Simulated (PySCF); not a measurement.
Gas-phase reaction: GaNH2 + Cl2 → GaCl2NH2

Energies from PySCF (xtb for GFN2), thermal terms from the rigid-rotor harmonic-oscillator model, ideal gas at 1 bar. † marks an energy on the PBE0/def2-TZVP geometry and frequencies; other levels use their own. 6-31G* has spherical d functions here. All species are closed-shell singlets. B3LYP is the form with VWN-RPA correlation. Ga: all electrons, no relativistic terms. GaNH2, GaCl2NH2: computed as isolated molecules; such fragments, hydroxides, amides, oligomers or adducts are transient or little studied in the gas. The harmonic model lacks anharmonicity and excited electronic states, which grow with temperature; levels with a mode under 35 cm⁻¹ are left out. Soft modes under 120 cm⁻¹ make the harmonic entropy rough for GaCl2NH2. Warning, point group unlike the PBE0 one: GaCl2NH2 (B3LYP/6-31G*, GFN2-xTB).

```
level               ΔE electronic, kJ  ΔH°(298 K), kJ  ΔS°(298 K), J/K  ΔG°(2000 K), kJ
------------------  -----------------  --------------  ---------------  ---------------
B3LYP/6-31G*                     -417            -409             -133             -162
GFN2-xTB                         -379            -374             -125             -147
M06-2X/def2-TZVP†                -463            -456             -126             -225
PBE/def2-TZVP†                   -410            -402             -126             -171
PBE0/def2-QZVP†                  -438            -431             -126             -200
r2SCAN/def2-TZVP†                -460            -453             -126             -222
LDA/def2-TZVP†                   -446            -439             -126             -208
ωB97X-V/def2-TZVP†               -459            -452             -126             -221
```
ΔH° is lowest at M06-2X/def2-TZVP† and highest at GFN2-xTB. No reference value is set beside these.
